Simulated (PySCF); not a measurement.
B(H)2(nBu), SMILES BCCCC (C4H11B), GFN2-xTB optimised geometry.

```
16

B      0.47     2.04     0.00
H     -0.11     3.06     0.00
H      1.64     2.04     0.00
C     -0.35     0.71    -0.02
C      0.44    -0.59     0.13
C     -0.43    -1.85     0.13
C     -1.08    -2.12    -1.23
H     -1.14     0.73     0.74
H     -0.89     0.68    -0.98
H      1.18    -0.67    -0.68
H      1.00    -0.56     1.07
H      0.18    -2.71     0.40
H     -1.21    -1.75     0.89
H     -0.33    -2.20    -2.00
H     -1.78    -1.33    -1.50
H     -1.64    -3.06    -1.19
```

Density from B3LYP/def2-TZVP run with PySCF at that geometry.

Minimum of the electron density along straight lines between bonded atoms, close to the bond critical point (lines longer than 1.1 times the sum of covalent radii, or with two minima, are not listed):

| bond | length / Å | ρ at the minimum / e bohr⁻³ | ∇²ρ there / e bohr⁻⁵ | position (fraction from the first atom) |
|---|---|---|---|---|
| B1–H2 | 1.170 | 0.194 | -0.37 | 0.44 |
| B1–H3 | 1.169 | 0.194 | -0.37 | 0.44 |
| B1–C4 | 1.567 | 0.193 | -0.36 | 0.33 |
| C4–C5 | 1.531 | 0.244 | -0.60 | 0.50 |
| C5–C6 | 1.530 | 0.247 | -0.62 | 0.50 |
| C6–C7 | 1.525 | 0.248 | -0.62 | 0.50 |
| C4–H8 | 1.095 | 0.271 | -0.89 | 0.63 |
| C4–H9 | 1.096 | 0.268 | -0.88 | 0.63 |
| C5–H10 | 1.092 | 0.280 | -0.96 | 0.63 |
| C5–H11 | 1.093 | 0.280 | -0.96 | 0.63 |
| C6–H12 | 1.093 | 0.280 | -0.96 | 0.63 |
| C6–H13 | 1.093 | 0.279 | -0.96 | 0.63 |
| C7–H14 | 1.088 | 0.280 | -0.96 | 0.64 |
| C7–H15 | 1.087 | 0.281 | -0.96 | 0.64 |
| C7–H16 | 1.088 | 0.280 | -0.96 | 0.64 |
